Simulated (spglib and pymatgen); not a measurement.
Here is the system:

```cif
data_Ga8Nb10
_chemical_formula_sum 'Nb10 Ga8'
_space_group_name_H-M_alt 'P 1'
_space_group_IT_number 1
_cell_length_a 7.97534
_cell_length_b 7.97534
_cell_length_c 5.45646
_cell_angle_alpha 90.000
_cell_angle_beta 90.000
_cell_angle_gamma 120.000
loop_
_space_group_symop_operation_xyz
  'x, y, z'
loop_
_atom_site_label
_atom_site_type_symbol
_atom_site_fract_x
_atom_site_fract_y
_atom_site_fract_z
_atom_site_occupancy
Nb1 Nb 0.33333 0.66667 0.00000 1
Nb2 Nb 0.66667 0.33333 0.00000 1
Nb3 Nb 0.66667 0.33333 0.50000 1
Nb4 Nb 0.33333 0.66667 0.50000 1
Nb5 Nb 0.27997 0.00000 0.25000 1
Nb6 Nb 0.72003 0.00000 0.75000 1
Nb7 Nb 0.27997 0.27997 0.75000 1
Nb8 Nb 0.72003 0.72003 0.25000 1
Nb9 Nb 0.00000 0.27997 0.25000 1
Nb10 Nb 0.00000 0.72003 0.75000 1
Ga1 Ga 0.00000 0.00000 0.00000 1
Ga2 Ga 0.00000 0.00000 0.50000 1
Ga3 Ga 0.61560 0.00000 0.25000 1
Ga4 Ga 0.38440 0.00000 0.75000 1
Ga5 Ga 0.61560 0.61560 0.75000 1
Ga6 Ga 0.38440 0.38440 0.25000 1
Ga7 Ga 0.00000 0.61560 0.25000 1
Ga8 Ga 0.00000 0.38440 0.75000 1
```

Task: Find the space group, the conventional cell and the occupied Wyckoff positions.

Result: Hexagonal, point group 6/mmm, Pearson symbol hP18; the primitive cell holds 18 atoms. Sites, in one of the equivalent choices of origin:

Space group P6₃/mcm (No. 193); a = 7.975 Å, b = 7.975 Å, c = 5.456 Å, α = 90.00°, β = 90.00°, γ = 120.00°

```csv
atom,site,symmetry,x,y,z
Nb,4d,3.2,0.3333,0.6667,0.0000
Nb,6g,m2m,0.2800,0.2800,0.7500
Ga,2b,-3.m,0.0000,0.0000,0.0000
Ga,6g,m2m,0.3844,0.3844,0.2500
```

The structure is the DFT-relaxed one (GGA, GGA+U or r2SCAN) of Materials Project entry mp-18032. Analysis: spglib and pymatgen, 0.01 Å.
